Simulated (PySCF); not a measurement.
Gas-phase reaction: 2 GaOH ⇌ Ga₂O + 2 H + O

Method: PySCF energies (xtb for GFN2) plus ideal-gas RRHO corrections (1 bar). † marks an energy on the PBE0/def2-TZVP geometry and frequencies; other levels use their own. MP2 and CCSD(T) freeze the core. 6-31G* has spherical d functions here. Open shells (unrestricted): H (multiplicity 2), O (multiplicity 3, electronic degeneracy 9); the rest are closed-shell singlets. GFN2 has no spin-polarisation term. Spin-orbit splitting is ignored; it lowers the true energy and changes the entropy of O. B3LYP is the form with VWN-RPA correlation. Ga: all electrons, no relativistic terms. GaOH: computed as isolated molecules; such fragments, hydroxides, amides, oligomers or adducts are transient or little studied in the gas. MP2 isn't extrapolated to the basis-set limit; its ΔH°(298 K) is 803.8 kJ in def2-SVP and 874.5 kJ in def2-TZVPP. CCSD(T) isn't extrapolated to the basis-set limit; its ΔH°(298 K) is 799.1 kJ in def2-SVP and 863.7 kJ in def2-TZVPP. The harmonic model lacks anharmonicity and excited electronic states, which grow with temperature; levels with a mode under 35 cm⁻¹ are left out. Soft modes under 120 cm⁻¹ make the harmonic entropy rough for Ga₂O. Warning, point group unlike the PBE0 one: GaOH (GFN2-xTB).

```json
[
 {"level": "B3LYP/def2-TZVP†", "ΔE electronic, kJ": "920", "ΔH°(298 K), kJ": "878", "ΔS°(298 K), J/K": "183", "ΔG°(2000 K), kJ": "456"},
 {"level": "CCSD(T)/def2-SVP†", "ΔE electronic, kJ": "840", "ΔH°(298 K), kJ": "799", "ΔS°(298 K), J/K": "183", "ΔG°(2000 K), kJ": "377"},
 {"level": "GFN2-xTB", "ΔE electronic, kJ": "1446", "ΔH°(298 K), kJ": "1401", "ΔS°(298 K), J/K": "206", "ΔG°(2000 K), kJ": "942"},
 {"level": "HF/6-31G*", "ΔE electronic, kJ": "565", "ΔH°(298 K), kJ": "520", "ΔS°(298 K), J/K": "190", "ΔG°(2000 K), kJ": "84"},
 {"level": "HF/def2-TZVP†", "ΔE electronic, kJ": "606", "ΔH°(298 K), kJ": "564", "ΔS°(298 K), J/K": "183", "ΔG°(2000 K), kJ": "142"},
 {"level": "M06-2X/def2-TZVP†", "ΔE electronic, kJ": "922", "ΔH°(298 K), kJ": "880", "ΔS°(298 K), J/K": "183", "ΔG°(2000 K), kJ": "458"},
 {"level": "MP2/def2-SVP†", "ΔE electronic, kJ": "845", "ΔH°(298 K), kJ": "804", "ΔS°(298 K), J/K": "183", "ΔG°(2000 K), kJ": "382"},
 {"level": "PBE/def2-TZVP†", "ΔE electronic, kJ": "934", "ΔH°(298 K), kJ": "893", "ΔS°(298 K), J/K": "183", "ΔG°(2000 K), kJ": "471"},
 {"level": "PBE0/def2-TZVP", "ΔE electronic, kJ": "903", "ΔH°(298 K), kJ": "862", "ΔS°(298 K), J/K": "183", "ΔG°(2000 K), kJ": "440"},
 {"level": "LDA/def2-TZVP†", "ΔE electronic, kJ": "1068", "ΔH°(298 K), kJ": "1027", "ΔS°(298 K), J/K": "183", "ΔG°(2000 K), kJ": "605"},
 {"level": "ωB97X-V/def2-TZVP†", "ΔE electronic, kJ": "916", "ΔH°(298 K), kJ": "874", "ΔS°(298 K), J/K": "183", "ΔG°(2000 K), kJ": "452"}
]
```
ΔH° is lowest at HF/6-31G* and highest at GFN2-xTB. No reference value is set beside these.
